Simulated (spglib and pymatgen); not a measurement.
```cif
data_Cl24K8Te4
_chemical_formula_sum 'K8 Te4 Cl24'
_space_group_name_H-M_alt 'Fm-3m'
_space_group_IT_number 225
_space_group_name_Hall '-F 4 2 3'
_cell_length_a 10.14676
_cell_length_b 10.14676
_cell_length_c 10.14676
_cell_angle_alpha 90.000
_cell_angle_beta 90.000
_cell_angle_gamma 90.000
loop_
_atom_site_label
_atom_site_type_symbol
_atom_site_symmetry_multiplicity
_atom_site_Wyckoff_symbol
_atom_site_fract_x
_atom_site_fract_y
_atom_site_fract_z
_atom_site_occupancy
K1 K 8 c 0.25000 0.25000 0.25000 1
Te1 Te 4 a 0.00000 0.00000 0.00000 1
Cl1 Cl 24 e 0.00000 0.00000 0.25052 1
```

Question: What layers does a cut along (211) meet, and what is the surface unit cell?

Answer: Surface mesh 7.175 Å × 17.575 Å, angle 90.0°, area 126.10 Å². The stacking repeats (up to a lateral shift) every 2.071 Å. Layers (atoms within 0.1 Å grouped), per mesh:

| layer | height (Å) | atoms | formal charge | gap to next (Å) |
|---|---|---|---|---|
| 1 | 0.00 | Cl4 | -4 | 1.04 |
| 2 | 1.04 | Cl2 K2 Te | +4 | 1.04 |

With formal charges K +1, Te +4, Cl -1: every repeat unit of whole layers carries a dipole, Tasker type III (polar); the ideal cut needs charge compensation.

The structure is the DFT-relaxed one (GGA, GGA+U or r2SCAN) of Materials Project entry mp-569149. By spglib and pymatgen, symprec 0.01 Å.
